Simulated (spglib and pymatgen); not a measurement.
## Pr₂MnNiO₆ in P2₁/c

Space group P2₁/c (No. 14); a = 5.4752 Å, b = 5.5882 Å, c = 9.5139 Å, α = γ = 90.00°, β = 125.12°

| atom | site | symmetry | x | y | z |
|---|---|---|---|---|---|
| Pr | 4e | 1 | 0.2398 | 0.4501 | 0.2505 |
| Mn | 2a | -1 | 0.0000 | 0.0000 | 0.0000 |
| Ni | 2d | -1 | 0.5000 | 0.0000 | 0.5000 |
| O | 4e | 1 | 0.3218 | 0.0177 | 0.2422 |
| O | 4e | 1 | 0.1570 | 0.2171 | 0.4567 |
| O | 4e | 1 | 0.7589 | 0.2016 | 0.0417 |

Question: Decompose the zone-centre vibrations into irreducible representations and say which are IR or Raman active.

Answer: Point group 2/m, 20 atoms in the primitive cell, 60 modes. Γ = 12Ag + 12Bg + 18Au + 18Bu. Acoustic: Au + 2Bu. IR active: 17Au + 16Bu. Raman active: 12Ag + 12Bg. Silent: none. (Labels as in phonopy's character tables, standard setting.)

Structure: Materials Project mp-1209751, relaxed with DFT. (spglib and pymatgen; tolerance 0.01 Å.)
